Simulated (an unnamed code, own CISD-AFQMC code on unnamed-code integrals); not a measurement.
HOS, SMILES `[O+]S` (lower singlet) (charge 1, multiplicity 1). This singlet lies 1.22 eV below the relaxed triplet at the level composite: frozen-core CCSD(T) with HF/cc-pV5Z and the correlation energy extrapolated as X^-3 from cc-pVQZ and cc-pV5Z, plus phaseless AFQMC minus CCSD(T) in cc-pVTZ // B3LYP-D3(BJ)/def2-TZVP (unnamed code).

Cartesian coordinates (Å):
SMILES: [O+]S
```xyz
3

O      1.1428    -0.2144     0.0000
S     -0.0569     0.5771     0.0000
H     -1.0859    -0.3627     0.0000
```
Charge +1, spin multiplicity 1.

Frozen-core correlation energies in cc-pVTZ at a geometry from B3LYP-D3(BJ)/def2-TZVP, on an HF energy of -472.60717 Ha (<S^2> = 0.00, restricted and unstable towards unrestricted orbitals). Wave-function levels are from the unnamed code, the walk from an own CISD-AFQMC code on the unnamed code integrals (time step 0.005/Ha, trial state from CCSD amplitudes, largest double 0.15).

```csv
level,correlation energy (mHa)
MP2,-404.8
CCSD,-417.1
CCSD(T),-437.8
```

What correlation energy does phaseless AFQMC give, and where does it lie among these levels?

-439.0 ± 0.4 mHa (one standard error). AFQMC minus each level: MP2 -34.2 mHa, CCSD -21.9 mHa, CCSD(T) -1.2 mHa.
